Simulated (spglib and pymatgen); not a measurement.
Simulated powder pattern, Fe Kα, λ = 1.93735 Å (kinematic, ideal powder, no thermal factors, no anomalous dispersion; the 14 strongest lines at most, above 1 %, up to 2θ = 90°):

| 2θ (°) | I/Imax (%) |
|---|---|
| 22.08 | 31 |
| 42.22 | 23 |
| 42.45 | 100 |
| 45.04 | 11 |
| 51.52 | 49 |
| 56.70 | 12 |
| 58.82 | 25 |
| 63.43 | 6.3 |
| 68.72 | 11 |
| 70.79 | 13 |
| 75.84 | 17 |
| 80.14 | 4.7 |
| 81.31 | 18 |
| 86.01 | 5.8 |

Problem. Pick the candidate that matches the pattern.
(A) Eu(Ge3Pt)4, Im-3 (No. 204), a = b = c = 8.8179 Å, α = β = γ = 90.00°
(B) La(GePt)2, I4/mmm (No. 139), a = b = 4.4581 Å, c = 10.1172 Å, α = β = γ = 90.00°
(C) La(SiPt)2, I4/mmm (No. 139), a = b = 4.3054 Å, c = 10.0029 Å, α = β = γ = 90.00°
(D) La(Ge3Pt)4, Im-3 (No. 204), a = b = c = 8.6585 Å, α = β = γ = 90.00°

Solution. B, La(GePt)2, I4/mmm (No. 139), a = b = 4.4581 Å, c = 10.1172 Å, α = β = γ = 90.00°

Other candidates: La(SiPt)2, DFT-relaxed, Materials Project mp-4176; Eu(Ge3Pt)4, DFT-relaxed, Materials Project mp-1184807; La(Ge3Pt)4, DFT-relaxed, Materials Project mp-1188305.

Structure: Materials Project mp-21057, relaxed with DFT. (spglib and pymatgen; tolerance 0.01 Å.)
